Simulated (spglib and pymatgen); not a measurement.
**Ba₂SmMoO₆ in I4/m**

Space group I4/m (No. 87); a = b = 6.1266 Å, c = 8.5132 Å, α = β = γ = 90.00°

```json
[
 {"atom": "Ba", "site": "4d", "symmetry": "-4..", "x": "0.0000", "y": "0.5000", "z": "0.2500"},
 {"atom": "Sm", "site": "2a", "symmetry": "4/m..", "x": "0.0000", "y": "0.0000", "z": "0.0000"},
 {"atom": "Mo", "site": "2b", "symmetry": "4/m..", "x": "0.0000", "y": "0.0000", "z": "0.5000"},
 {"atom": "O", "site": "4e", "symmetry": "4..", "x": "0.0000", "y": "0.0000", "z": "0.2712"},
 {"atom": "O", "site": "8h", "symmetry": "m..", "x": "0.2473", "y": "0.2825", "z": "0.0000"}
]
```

### Question
List all atoms of the conventional cell.

### Answer
20 atoms, in fractional coordinates:

```csv
atom,x,y,z
Ba,0.0000,0.5000,0.2500
Ba,0.0000,0.5000,0.7500
Ba,0.5000,0.0000,0.2500
Ba,0.5000,0.0000,0.7500
Sm,0.0000,0.0000,0.0000
Sm,0.5000,0.5000,0.5000
Mo,0.0000,0.0000,0.5000
Mo,0.5000,0.5000,0.0000
O,0.0000,0.0000,0.2712
O,0.0000,0.0000,0.7288
O,0.5000,0.5000,0.2288
O,0.5000,0.5000,0.7712
O,0.2175,0.7473,0.5000
O,0.2473,0.2825,0.0000
O,0.2527,0.2175,0.5000
O,0.2825,0.7527,0.0000
O,0.7175,0.2473,0.0000
O,0.7473,0.7825,0.5000
O,0.7527,0.7175,0.0000
O,0.7825,0.2527,0.5000
```

Coordinates from mp-1095110 of the Materials Project (computed, not measured). (spglib and pymatgen; tolerance 0.01 Å.)
